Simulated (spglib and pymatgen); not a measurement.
Space group P4/m (No. 83); a = b = 6.243 Å, c = 3.976 Å, α = β = γ = 90.00°

| atom | site | symmetry | x | y | z |
|---|---|---|---|---|---|
| Ti | 4k | m.. | 0.3035 | 0.1272 | 0.5000 |
| Ga | 4j | m.. | 0.1823 | 0.3958 | 0.0000 |
| Ga | 1d | 4/m.. | 0.5000 | 0.5000 | 0.5000 |
| Ga | 1a | 4/m.. | 0.0000 | 0.0000 | 0.0000 |

The cell is strained by +3 % along [001]; perpendicular directions and fractional coordinates are kept.

Task: What space group results, and how do the sites split?

Result: Tetragonal, point group 4/m (order 8, from 8), Pearson symbol tP10. (No energy is implied.) Sites in one of the equivalent settings:

Space group P4/m (No. 83); a = 6.2428 Å, b = 6.2428 Å, c = 4.0957 Å, α = 90.00°, β = 90.00°, γ = 90.00°

```
atom  site  symmetry       x       y       z
----  ----  --------  ------  ------  ------
Ti      4k       m..  0.3035  0.1272  0.5000
Ga      4j       m..  0.1823  0.3958  0.0000
Ga      1d     4/m..  0.5000  0.5000  0.5000
Ga      1a     4/m..  0.0000  0.0000  0.0000
```

Coordinates from mp-30673 of the Materials Project (computed, not measured). Analysis: spglib and pymatgen, 0.01 Å.
